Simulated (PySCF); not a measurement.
Gas-phase reaction: 6 SiH2F → Si2H6 + 4 SiHF + 2 HF

Computed with PySCF and rigid-rotor harmonic-oscillator thermochemistry at 1 bar. † marks an energy on the PBE0/def2-TZVP geometry and frequencies; other levels use their own. MP2 and CCSD(T) freeze the core. 6-31G* has spherical d functions here. Open shells (unrestricted): SiH2F (multiplicity 2); the rest are closed-shell singlets. B3LYP is the form with VWN-RPA correlation. SiH2F, SiHF: computed as isolated molecules; such fragments, hydroxides, amides, oligomers or adducts are transient or little studied in the gas. MP2 isn't extrapolated to the basis-set limit; its ΔH°(298 K) is 51.2 kJ in def2-SVP and 63.5 kJ in def2-TZVPP. CCSD(T) isn't extrapolated to the basis-set limit; its ΔH°(298 K) is -25.2 kJ in def2-SVP and -3.9 kJ in def2-TZVPP. The harmonic model lacks anharmonicity and excited electronic states, which grow with temperature; levels with a mode under 35 cm⁻¹ are left out. Internal rotation in Si2H6 is treated as a harmonic vibration of one conformer, which makes the entropy rough.

```
level                ΔE electronic, kJ  ΔH°(298 K), kJ  ΔS°(298 K), J/K  ΔG°(600 K), kJ
-------------------  -----------------  --------------  ---------------  --------------
B3LYP/6-31G*                        82              79               79              30
CCSD(T)/def2-TZVPP†                 -4              -4               78             -53
MP2/def2-TZVPP†                     64              63               78              14
PBE/def2-TZVP†                      53              53               78               4
PBE0/def2-QZVP†                     79              79               78              30
PBE0/def2-SVP†                      58              58               78               9
r2SCAN/def2-TZVP†                  169             169               78             120
ωB97M-V/def2-TZVP†                 -33             -33               78             -82
ωB97X-V/def2-TZVP†                  38              38               78             -11
```
ΔH° is lowest at ωB97M-V/def2-TZVP† and highest at r2SCAN/def2-TZVP†. No reference value is set beside these.
